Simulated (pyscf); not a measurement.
Single points on ωB97X-D3(BJ)/def2-SVP structures (PySCF, gas phase).

Q: Cl–GeH₃ + H₃C–GeH₃ → H₃Ge–CH₂–GeH₃ + HCl
Surface: singlet. Broken: Cl–Ge, C–H. Formed: C–Ge, Cl–H. Give ΔE‡ and ΔE from ωB97M-D3(BJ)/def2-TZVP, relative to the separated reactants.

A: ΔE‡ = 2.69 eV, ΔE = +0.91 eV. Zero-point energy shifts the barrier by -0.06 eV. It is a four-centre exchange, with an imaginary mode of 597i cm⁻¹. One saddle was located; it need not be the lowest between these sides. Elements up to Kr have no core potential and no relativistic terms here.
